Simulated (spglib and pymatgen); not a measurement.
Space group P4/nmm, origin choice 1 (No. 129); a = 4.0222 Å, b = 4.0222 Å, c = 8.9927 Å, α = 90.00°, β = 90.00°, γ = 90.00°

```json
[
 {"atom": "Eu", "site": "2c", "symmetry": "4mm", "x": "0.0000", "y": "0.5000", "z": "0.3750"},
 {"atom": "Cu", "site": "2a", "symmetry": "-4m2", "x": "0.0000", "y": "0.0000", "z": "0.0000"},
 {"atom": "Se", "site": "2c", "symmetry": "4mm", "x": "0.5000", "y": "0.0000", "z": "0.1640"},
 {"atom": "O", "site": "2b", "symmetry": "-4m2", "x": "0.5000", "y": "0.5000", "z": "0.5000"}
]
```

**Question.** How many optical modes are there at Γ, of which symmetry, and which show in IR and Raman spectra?

**Answer.** Point group 4/mmm, 8 atoms in the primitive cell, 24 modes. Γ = 2A1g + 2B1g + 4Eg + 4A2u + 4Eu. Acoustic: A2u + Eu. IR active: 3A2u + 3Eu. Raman active: 2A1g + 2B1g + 4Eg. Silent: none. (Labels as in phonopy's character tables, standard setting.)

Structure: Materials Project mp-510596, relaxed with DFT. Analysis: spglib and pymatgen, 0.01 Å.
